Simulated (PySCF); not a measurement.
Gas-phase reaction: MoO2(OH)2 + 4 HOF = MoOF4 + 4 O + 3 H2O

Method: PySCF energies plus ideal-gas RRHO corrections (1 bar). † marks an energy on the PBE0/def2-TZVP geometry and frequencies. MP2 and CCSD(T) freeze the core. Open shells (unrestricted): O (multiplicity 3, electronic degeneracy 9); the rest are closed-shell singlets. Spin-orbit splitting is ignored; it lowers the true energy and changes the entropy of O. Mo: scalar-relativistic def2 core potential, no spin-orbit coupling. No R ln 2 is added for the mirror-image form of MoO2(OH)2. MP2 isn't extrapolated to the basis-set limit; its ΔH°(298 K) is 114.7 kJ in def2-SVP and 197.9 kJ in def2-TZVPP. CCSD(T) isn't extrapolated to the basis-set limit; its ΔH°(298 K) is 56.8 kJ in def2-SVP and 115.3 kJ in def2-TZVPP. The harmonic model lacks anharmonicity and excited electronic states, which grow with temperature; levels with a mode under 35 cm⁻¹ are left out. Soft modes under 120 cm⁻¹ make the harmonic entropy rough for MoOF4. Warning, large T1 diagnostic: MoO2(OH)2, MoOF4 (CCSD(T)/def2-TZVPP†).

```csv
level,"ΔE electronic, kJ","ΔH°(298 K), kJ","ΔS°(298 K), J/K","ΔG°(2000 K), kJ"
BLYP/def2-TZVP†,319,301,314,-370
CCSD(T)/def2-TZVPP†,133,115,314,-555
MP2/def2-SVP†,133,115,314,-556
LDA/def2-TZVP†,687,669,314,-2
ωB97M-V/def2-TZVP†,208,190,314,-481
ωB97X-V/def2-TZVP†,212,194,314,-477
```
ΔH° is lowest at MP2/def2-SVP† and highest at LDA/def2-TZVP†. No reference value is set beside these.
